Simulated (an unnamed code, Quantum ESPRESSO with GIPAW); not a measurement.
# Solid-state NMR of LiScF4 by GIPAW

The task is to compute NMR shifts of LiScF4 site by site and to simulate its spectra.

Main program and level: Quantum ESPRESSO with GIPAW 8.0dev (patched build); DFT, PBEsol, plane-wave PAW (pslibrary 1.0.0 recipes), scalar-relativistic, GIPAW; a patched development version of the program.

**1. The starting structure**

The structure is tetragonal, space group I4_1/a (No. 88). The conventional cell has a = 4.981 Å, b = 4.981 Å, c = 10.075 Å, α = 90.00°, β = 90.00°, γ = 90.00°. Nearest to Sc lie 8 F at 2.08 to 2.20 Å. Nearest to F lie 1 Li at 1.87 Å and 2 Sc at 2.08 to 2.20 Å. Nearest to Li lie 4 F at 1.87 Å. Farther neighbours and most contacts between anions are not listed.

The cell is an entry of the Crystallography Open Database; it need not be the form that is stable at ambient conditions.

This structure had its atoms relaxed beforehand (DFT, PBEsol, plane-wave PAW (pslibrary 1.0.0 recipes), Quantum ESPRESSO with GIPAW), starting from the database entry, since shieldings follow bond lengths closely.

**2. Self-consistent run**

First the ground state. The response equations take the occupied wavefunctions as exact, so conv_thr is set much tighter than for an energy. No empty states are asked for: the response is solved without them. The mesh has a spacing of 0.45 Å⁻¹ at most. The PAW files were made with ld1.x from the pslibrary 1.0.0 recipes, with GIPAW reconstruction switched on (the recipe of F slightly mended, as the packaged one fails to give a sound file).

Contents of scf.in:

```
&control
  calculation = 'scf'
  prefix = 'x'
  outdir = './tmp/'
  pseudo_dir = './'
/
&system
  ibrav = 0
  nat = 12
  ntyp = 3
  ecutwfc = 60
  ecutrho = 410
  nbnd = 42
/
&electrons
  conv_thr = 1.0d-10
  mixing_beta = 0.7
  electron_maxstep = 100
/
ATOMIC_SPECIES
  Sc 44.956 Sc.pbesol-spn-kjpaw_psl.1.0.0-gipaw.UPF
  F 18.998 F.pbesol-n-kjpaw_psl.1.0.0-gipaw.UPF
  Li 6.940 Li.pbesol-sl-kjpaw_psl.1.0.0-gipaw.UPF
CELL_PARAMETERS angstrom
  -2.49030000 2.49030000 5.03750000
  2.49030000 -2.49030000 5.03750000
  2.49030000 2.49030000 -5.03750000
ATOMIC_POSITIONS crystal
  Sc 0.50000000 0.50000000 -0.00000000
  Sc 0.25000000 0.75000000 0.50000000
  F 0.11867135 0.50820360 0.96690789
  F 0.90176346 0.36867135 0.11046775
  F 0.54129570 0.15176346 0.03309211
  F 0.25820360 0.79129570 0.88953225
  F 0.63132865 0.74179640 0.53309211
  F 0.84823654 0.88132865 0.38953225
  F 0.20870430 0.09823654 0.46690789
  F 0.49179640 0.45870430 0.61046775
  Li -0.00000000 -0.00000000 -0.00000000
  Li 0.75000000 0.25000000 0.50000000
K_POINTS automatic
  4 4 4 0 0 0
```

Started as:

```console
$ mpirun -np 4 pw.x -nk 4 -in scf.in > scf.out
```

The program printed:

```text
using ibrav=0 with symmetry is DISCOURAGED, use correct ibrav instead

     bravais-lattice index     =            0
     lattice parameter (alat)  =      11.6152  a.u.
     unit-cell volume          =     843.2862 (a.u.)^3
     number of atoms/cell      =           12
     number of atomic types    =            3
     number of electrons       =        84.00
     number of Kohn-Sham states=           42
     kinetic-energy cutoff     =      60.0000  Ry
     charge density cutoff     =     410.0000  Ry
     scf convergence threshold =      1.0E-10
     mixing beta               =       0.7000
     number of iterations used =            8  plain     mixing
     Exchange-correlation= SLA-PW-PSX-PSC
                           (   1   4  10   8   0   0   0)
[...]
Sc               11.00    44.95600     Sc( 1.00)
     F                 7.00    18.99800     F ( 1.00)
     Li                3.00     6.94000     Li( 1.00)

      8 Sym. Ops., with inversion, found ( 4 have fractional translation)
[...]
number of k points=    14
[...]
Dense  grid:   118373 G-vectors     FFT dimensions: (  80,  80,  80)

     Smooth grid:    52979 G-vectors     FFT dimensions: (  60,  60,  60)

     Check: negative core charge=   -0.000007

     Initial potential from superposition of free atoms

     starting charge      83.9856, renormalised to      84.0000
     Starting wfcs are   62 randomized atomic wfcs

     Self-consistent Calculation

     iteration #  1     ecut=    60.00 Ry     beta= 0.70
     Davidson diagonalization with overlap
     ethr =  1.00E-02,  avg # of iterations =  1.0

     total energy              =    -811.34583310 Ry
     estimated scf accuracy    <       1.54671173 Ry

     iteration #  2     ecut=    60.00 Ry     beta= 0.70
     Davidson diagonalization with overlap
     ethr =  1.84E-03,  avg # of iterations =  7.0

     total energy              =    -811.70708752 Ry
     estimated scf accuracy    <       2.17420587 Ry

     iteration #  3     ecut=    60.00 Ry     beta= 0.70
     Davidson diagonalization with overlap
     ethr =  1.84E-03,  avg # of iterations =  2.6

     total energy              =    -811.89891013 Ry
     estimated scf accuracy    <       0.20107674 Ry

[...]
total energy              =    -812.17504975 Ry
[...]
iteration # 23     ecut=    60.00 Ry     beta= 0.70
     Davidson diagonalization with overlap
     ethr =  1.93E-12,  avg # of iterations =  5.1

     total energy              =    -812.17504975 Ry
     estimated scf accuracy    <          1.2E-10 Ry

     iteration # 24     ecut=    60.00 Ry     beta= 0.70
     Davidson diagonalization with overlap
     ethr =  1.41E-13,  avg # of iterations =  6.4

     End of self-consistent calculation
     [one-electron energies left out]

!    total energy              =    -812.17504975 Ry
     total all-electron energy =     -4678.646436 Ry
     estimated scf accuracy    <          1.4E-12 Ry

     The total energy is the sum of the following terms:
     one-electron contribution =    -258.14425293 Ry
     hartree contribution      =     172.91921174 Ry
     xc contribution           =    -117.71588922 Ry
     ewald contribution        =    -406.49296088 Ry
     one-center paw contrib.   =    -202.74115846 Ry

     convergence has been achieved in  24 iterations
[...]
JOB DONE.
```

Wall time 3.1 min (4 MPI ranks of Arm Neoverse N1, shared host); peak memory 0.97 GiB; 12 min of CPU time.

It converged in 24 cycles to an estimated accuracy of 1e-12 Ry, on 14 irreducible k-points.

**3. Magnetic response**

A uniform field breaks periodicity, so gipaw.x applies it as a wave of small q and takes the limit. It solves for the first-order states, builds the induced current and gets the field at each nucleus by Biot–Savart; the PAW spheres add what the smooth waves miss near the nuclei. pawproj makes the reconstruction use the PAW data sets' own projectors.

Contents of nmr.in:

```
&inputgipaw
  job = 'nmr'
  prefix = 'x'
  tmp_dir = './tmp/'
  restart_mode = 'from_scratch'
  verbosity = 'low'
  q_gipaw = 0.01
  spline_ps = .true.
  conv_threshold = 1.0d-11
  use_nmr_macroscopic_shape = .false.
  pawproj(1) = .true.
  pawproj(2) = .true.
  pawproj(3) = .true.
/
```

Started as:

```console
$ mpirun -np 4 gipaw.x -in nmr.in > nmr.out
```

The program printed:

```text
[banner, memory and clock lines left out]
[a note of our patched build left out]

     Parallelizing q-star over 1 images

     IMPORTANT: XC functional enforced from input :
     Exchange-correlation= PBESOL
                           (   1   4  10   8   0   0   0)
     Any further DFT definition will be discarded
     Please, verify this is what you really want

     Check: negative core charge=   -0.000007
[...]
alpha_pv=     92.4800 eV

     spline_ps is .false., expect some extrapolation errors

     q-space interpolation up to    72.00 Rydberg

     GIPAW job: nmr
     NMR macroscopic correction: no
[...]
Computing the magnetic susceptibility     isolve=0    ethr=  0.1000E-10
     Starting from scratch
     k-point #    1 of    14      pool #  1    cpu time:       2.2
[...]
End of magnetic susceptibility calculation

     f-sum rule (1st term):
           -72.2711         -0.0000          0.0000
             0.0000        -72.2711         -0.0000
             0.0000         -0.0000        -72.2375

     f-sum rule (2nd term):
            -3.5509          0.0000          0.0000
            -0.0000         -3.5509          0.0000
            -0.0000         -0.0000         -3.5845

     f-sum rule (should be   -75.7966):
           -75.8219         -0.0000          0.0000
             0.0000        -75.8219         -0.0000
             0.0000         -0.0000        -75.8221

[... susceptibilities left out ...]
     Contributions to the NMR chemical shifts: -------------------------------

     Macroscopic shape contribution in ppm:                    0.00
             0.0000          0.0000          0.0000
             0.0000          0.0000          0.0000
             0.0000          0.0000          0.0000

     Core contribution in ppm:

     Atom  1  Sc  pos: (  0.000000  0.000000  0.819571)  core sigma:        1336.06
     Atom  2  Sc  pos: (  0.405157 -0.000000  0.409785)  core sigma:        1336.06
     Atom  3  F   pos: (  0.549571  0.233928 -0.278681)  core sigma:         305.83
     Atom  4  F   pos: ( -0.171229  0.260743  0.950675)  core sigma:         305.83
     Atom  5  F   pos: ( -0.144414  0.171229  0.540890)  core sigma:         305.83
     Atom  6  F   pos: (  0.576386  0.144414  0.131104)  core sigma:         305.83
     Atom  7  F   pos: (  0.260743  0.171229  0.688466)  core sigma:         305.83
     Atom  8  F   pos: (  0.171229  0.144414  1.098252)  core sigma:         305.83
     Atom  9  F   pos: (  0.144414  0.233928 -0.131104)  core sigma:         305.83
     Atom 10  F   pos: (  0.233928  0.260743  0.278681)  core sigma:         305.83
     Atom 11  Li  pos: (  0.000000  0.000000  0.000000)  core sigma:           0.00
     Atom 12  Li  pos: (  0.000000  0.405157  0.409785)  core sigma:           0.00

     Bare contribution in ppm:

     Atom  1  Sc  pos: (  0.000000  0.000000  0.819571)  bare sigma:          20.12
[...]
Atom  2  Sc  pos: (  0.405157 -0.000000  0.409785)  bare sigma:          20.12
[...]
Atom  3  F   pos: (  0.549571  0.233928 -0.278681)  bare sigma:          60.44
[...]
Atom  4  F   pos: ( -0.171229  0.260743  0.950675)  bare sigma:          60.44
[...]
Atom  5  F   pos: ( -0.144414  0.171229  0.540890)  bare sigma:          60.44
[...]
Atom  6  F   pos: (  0.576386  0.144414  0.131104)  bare sigma:          60.44
[...]
Atom  7  F   pos: (  0.260743  0.171229  0.688466)  bare sigma:          60.44
[...]
Atom  8  F   pos: (  0.171229  0.144414  1.098252)  bare sigma:          60.44
[...]
Atom  9  F   pos: (  0.144414  0.233928 -0.131104)  bare sigma:          60.44
[...]
Atom 10  F   pos: (  0.233928  0.260743  0.278681)  bare sigma:          60.44
[...]
Atom 11  Li  pos: (  0.000000  0.000000  0.000000)  bare sigma:          13.74
[...]
Atom 12  Li  pos: (  0.000000  0.405157  0.409785)  bare sigma:          13.74
[...]
Diamagnetic contribution in ppm:

     Atom  1  Sc  pos: (  0.000000  0.000000  0.819571)  dia sigma:          -9.56
[...]
Atom  2  Sc  pos: (  0.405157 -0.000000  0.409785)  dia sigma:          -9.56
[...]
Atom  3  F   pos: (  0.549571  0.233928 -0.278681)  dia sigma:          43.28
[...]
Atom  4  F   pos: ( -0.171229  0.260743  0.950675)  dia sigma:          43.28
[...]
Atom  5  F   pos: ( -0.144414  0.171229  0.540890)  dia sigma:          43.28
[...]
Atom  6  F   pos: (  0.576386  0.144414  0.131104)  dia sigma:          43.28
[...]
Atom  7  F   pos: (  0.260743  0.171229  0.688466)  dia sigma:          43.28
[...]
Atom  8  F   pos: (  0.171229  0.144414  1.098252)  dia sigma:          43.28
[...]
Atom  9  F   pos: (  0.144414  0.233928 -0.131104)  dia sigma:          43.28
[...]
Atom 10  F   pos: (  0.233928  0.260743  0.278681)  dia sigma:          43.28
[...]
Atom 11  Li  pos: (  0.000000  0.000000  0.000000)  dia sigma:          69.75
[...]
Atom 12  Li  pos: (  0.000000  0.405157  0.409785)  dia sigma:          69.75
[...]
Paramagnetic contribution in ppm:

     Atom  1  Sc  pos: (  0.000000  0.000000  0.819571)  para sigma:        -132.70
[...]
Atom  2  Sc  pos: (  0.405157 -0.000000  0.409785)  para sigma:        -132.70
[...]
Atom  3  F   pos: (  0.549571  0.233928 -0.278681)  para sigma:          45.22
[...]
Atom  4  F   pos: ( -0.171229  0.260743  0.950675)  para sigma:          45.22
[...]
Atom  5  F   pos: ( -0.144414  0.171229  0.540890)  para sigma:          45.22
[...]
Atom  6  F   pos: (  0.576386  0.144414  0.131104)  para sigma:          45.22
[...]
Atom  7  F   pos: (  0.260743  0.171229  0.688466)  para sigma:          45.22
[...]
Atom  8  F   pos: (  0.171229  0.144414  1.098252)  para sigma:          45.22
[...]
Atom  9  F   pos: (  0.144414  0.233928 -0.131104)  para sigma:          45.22
[...]
Atom 10  F   pos: (  0.233928  0.260743  0.278681)  para sigma:          45.22
[...]
Atom 11  Li  pos: (  0.000000  0.000000  0.000000)  para sigma:          -1.65
[...]
Atom 12  Li  pos: (  0.000000  0.405157  0.409785)  para sigma:          -1.65
[...]
Paramagnetic US occ-occ contribution in ppm:

     Atom  1  Sc  pos: (  0.000000  0.000000  0.819571)  para_oo sigma:          -4.50
[...]
Atom  2  Sc  pos: (  0.405157 -0.000000  0.409785)  para_oo sigma:          -4.50
[...]
Atom  3  F   pos: (  0.549571  0.233928 -0.278681)  para_oo sigma:           1.86
[...]
Atom  4  F   pos: ( -0.171229  0.260743  0.950675)  para_oo sigma:           1.86
[...]
Atom  5  F   pos: ( -0.144414  0.171229  0.540890)  para_oo sigma:           1.86
[...]
Atom  6  F   pos: (  0.576386  0.144414  0.131104)  para_oo sigma:           1.86
[...]
Atom  7  F   pos: (  0.260743  0.171229  0.688466)  para_oo sigma:           1.86
[...]
Atom  8  F   pos: (  0.171229  0.144414  1.098252)  para_oo sigma:           1.86
[...]
Atom  9  F   pos: (  0.144414  0.233928 -0.131104)  para_oo sigma:           1.86
[...]
Atom 10  F   pos: (  0.233928  0.260743  0.278681)  para_oo sigma:           1.86
[...]
Atom 11  Li  pos: (  0.000000  0.000000  0.000000)  para_oo sigma:          -0.01
[...]
Atom 12  Li  pos: (  0.000000  0.405157  0.409785)  para_oo sigma:          -0.01
[...]
Paramagnetic US L_R Q_R contribution in ppm:

     Atom  1  Sc  pos: (  0.000000  0.000000  0.819571)  para_lq sigma:        -377.47
[...]
Atom  2  Sc  pos: (  0.405157 -0.000000  0.409785)  para_lq sigma:        -377.47
[...]
Atom  3  F   pos: (  0.549571  0.233928 -0.278681)  para_lq sigma:        -319.98
[...]
Atom  4  F   pos: ( -0.171229  0.260743  0.950675)  para_lq sigma:        -319.98
[...]
Atom  5  F   pos: ( -0.144414  0.171229  0.540890)  para_lq sigma:        -319.98
[...]
Atom  6  F   pos: (  0.576386  0.144414  0.131104)  para_lq sigma:        -319.98
[...]
Atom  7  F   pos: (  0.260743  0.171229  0.688466)  para_lq sigma:        -319.98
[...]
Atom  8  F   pos: (  0.171229  0.144414  1.098252)  para_lq sigma:        -319.98
[...]
Atom  9  F   pos: (  0.144414  0.233928 -0.131104)  para_lq sigma:        -319.98
[...]
Atom 10  F   pos: (  0.233928  0.260743  0.278681)  para_lq sigma:        -319.98
[...]
Atom 11  Li  pos: (  0.000000  0.000000  0.000000)  para_lq sigma:          -0.23
[...]
Atom 12  Li  pos: (  0.000000  0.405157  0.409785)  para_lq sigma:          -0.23
[...]
Total NMR chemical shifts in ppm: ---------------------------------------
     (adopting the Simpson convention for anisotropy and asymmetry)-----------

     Atom  1  Sc  pos: (  0.000000  0.000000  0.819571)  Total sigma:         831.95
           846.4650         -3.7859         -0.0000
             3.7859        846.4650         -0.0000
            -0.0000         -0.0000        802.9291

     Sc      1    anisotropy:    -43.54    eta:    0.0000
[...]
Atom  2  Sc  pos: (  0.405157 -0.000000  0.409785)  Total sigma:         831.95
[... its tensor is left out ...]
     Atom  3  F   pos: (  0.549571  0.233928 -0.278681)  Total sigma:         136.65
           176.9384         17.0754        -59.4992
            13.8638        116.6509        -41.7850
           -56.7367        -39.2867        116.3591

     F       3    anisotropy:    130.54    eta:    0.6487
[...]
Atom  4  F   pos: ( -0.171229  0.260743  0.950675)  Total sigma:         136.65
[... its tensor is left out ...]
     Atom  5  F   pos: ( -0.144414  0.171229  0.540890)  Total sigma:         136.65
[... its tensor is left out ...]
     Atom  6  F   pos: (  0.576386  0.144414  0.131104)  Total sigma:         136.65
[... its tensor is left out ...]
     Atom  7  F   pos: (  0.260743  0.171229  0.688466)  Total sigma:         136.65
[... its tensor is left out ...]
     Atom  8  F   pos: (  0.171229  0.144414  1.098252)  Total sigma:         136.65
[... its tensor is left out ...]
     Atom  9  F   pos: (  0.144414  0.233928 -0.131104)  Total sigma:         136.65
[... its tensor is left out ...]
     Atom 10  F   pos: (  0.233928  0.260743  0.278681)  Total sigma:         136.65
[... its tensor is left out ...]
     Atom 11  Li  pos: (  0.000000  0.000000  0.000000)  Total sigma:          81.60
            83.3442          0.1609         -0.0000
            -0.1609         83.3442          0.0000
            -0.0000         -0.0000         78.1078

     Li     11    anisotropy:     -5.24    eta:    0.0000
[...]
Atom 12  Li  pos: (  0.000000  0.405157  0.409785)  Total sigma:          81.60
[... its tensor is left out ...]
```

It took 30 min on 4 MPI ranks; peak memory 0.75 GiB.

The f-sum rule is met to 0.026 of 75.8 (0.03 %). Converged shieldings require that this miss be small, but a small miss does not prove them.

From the symmetric part of each tensor, with principal values σ11 ≤ σ22 ≤ σ33: σ_iso is their mean, the span is σ33 − σ11 and the skew 3(σ_iso − σ22)/span. (gipaw.x prints an anisotropy in another convention.)

```tsv
site	atom no.	atoms in cell	σ_iso (ppm)	span (ppm)	skew
Sc	1	2	832	44	-1.00
F	3	8	136.6	158.8	0.29
Li	11	2	81.60	5.24	-1.00
```

The macroscopic shape term is switched off. For a spherical sample the valence susceptibility of this run would add about 6 ppm to every site, a rough estimate, since the susceptibility converges slowly and lacks part of the PAW terms. Differences within the crystal don't depend on it, but shieldings of different compounds can't be compared to better than a few ppm without it.

An axis of order three or more runs through Sc and Li, so two principal values coincide and the skew is ±1. In this run the largest span is that of F (site symmetry 1), with principal values 64.9, 121.4 and 223.7 ppm.

How the isotropic values are made up (ppm). The core part is that of the free atom's core; bare is the current of the smooth valence states; the last two are what the PAW spheres add to the diamagnetic and the paramagnetic current:

```tsv
site	core	bare	reconstruction, dia	reconstruction, para
Sc	1336.1	20.1	-9.6	-514.7
F	305.8	60.4	43.3	-272.9
Li	0.0	13.7	69.8	-1.9
```

[end of part 1 of 2]

[Banner, clock, file and message-heading lines were taken out of the pw.x and gipaw.x logs.]

[Logs are printed without paths, hosts, clocks, repeated set-up lines and the standing remarks that a program may print on its own settings, such as how far it seeks lower states.]

[Hosts, paths, dates, database ids (printed as entryN), source tags and the programs' standing remarks are cut or masked in the printed files.]

[Where no reference line passes its bar on scatter, no shift is given, so a measured shift of this compound may stand uncompared.]
